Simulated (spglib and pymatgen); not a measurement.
# DyBe13: one structure

Space group Fm-3c (No. 226); a = b = c = 10.200 Å, α = β = γ = 90.00°

| atom | site | symmetry | x | y | z |
|---|---|---|---|---|---|
| Dy | 8a | 432 | 0.2500 | 0.2500 | 0.2500 |
| Be | 8b | m-3. | 0.0000 | 0.0000 | 0.0000 |
| Be | 96i | m.. | 0.0000 | 0.1137 | 0.1762 |

Primitive lattice vectors (Å):
```
0.0000  5.1000  5.1000
5.1000  0.0000  5.1000
5.1000  5.1000  0.0000
```

Task: Give the reciprocal lattice vectors (with 2π) and the volume of the Brillouin zone.

Result: rows in 1/Å:
```
-0.6160   0.6160   0.6160
 0.6160  -0.6160   0.6160
 0.6160   0.6160  -0.6160
```

Zone volume 0.9350 Å⁻³.

Task: Reduce the Γ-centred 8×8×8 Monkhorst–Pack mesh by symmetry and time reversal: how many points are left?

Result: 29 of 512.

The structure is the DFT-relaxed one (GGA, GGA+U or r2SCAN) of Materials Project entry mp-31189. Analysis: spglib and pymatgen, 0.01 Å.
